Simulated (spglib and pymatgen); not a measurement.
**MnFe2Sb2(PO4)6: one structure**

A powder of MnFe$_{2}$Sb$_{2}$(PO$_{4}$)$_{6}$ is trigonal.

Simulated powder pattern, Cu Kα1, λ = 1.54056 Å (kinematic, ideal powder, no thermal factors, no anomalous dispersion; the 18 strongest lines at most, above 1 %, up to 2θ = 90°):

```tsv
2θ (°)	I/Imax (%)
12.10	33
14.42	17
20.14	62
20.76	88
24.09	100
29.08	45
32.19	72
36.00	17
36.36	34
38.46	11
46.32	21
49.34	24
53.01	16
55.89	10
56.67	11
56.93	22
61.84	11
62.82	17
```

Q: Index the lines and give the lattice centring and cell parameters.

A: Centring R, a = 8.552 Å, b = 8.552 Å, c = 21.927 Å, α = 90.00°, β = 90.00°, γ = 120.00°. Lines: 12.10° (0003), 14.42° (0 1 -1 2), 20.14° (1 0 -1 4), 20.76° (1 1 -2 0), 24.09° (1 1 -2 3)+(2 -1 -1 3), 29.08° (0 2 -2 4), 32.19° (1 1 -2 6)+(2 -1 -1 6), 36.00° (3 -1 -2 4)+(2 1 -3 4), 36.36° (3 0 -3 0), 38.46° (0 3 -3 3)+(3 0 -3 3), 46.32° (3 -2 -1 8)+(1 2 -3 8), 49.34° (2 2 -4 6)+(4 -2 -2 6), 53.01° (2 1 -3 10)+(3 -1 -2 10), 55.89° (4 -1 -3 8)+(3 1 -4 8), 56.67° (5 -2 -3 4)+(3 2 -5 4), 56.93° (4 1 -5 0)+(1 4 -5 0), 61.84° (1 3 -4 10)+(4 -3 -1 10), 62.82° (5 -1 -4 6)+(1 4 -5 6). The structure behind the pattern has space group R-3, hexagonal axes (No. 148); the lines alone need not fix it.

Coordinates from mp-725423 of the Materials Project (computed, not measured). By spglib and pymatgen, symprec 0.01 Å.
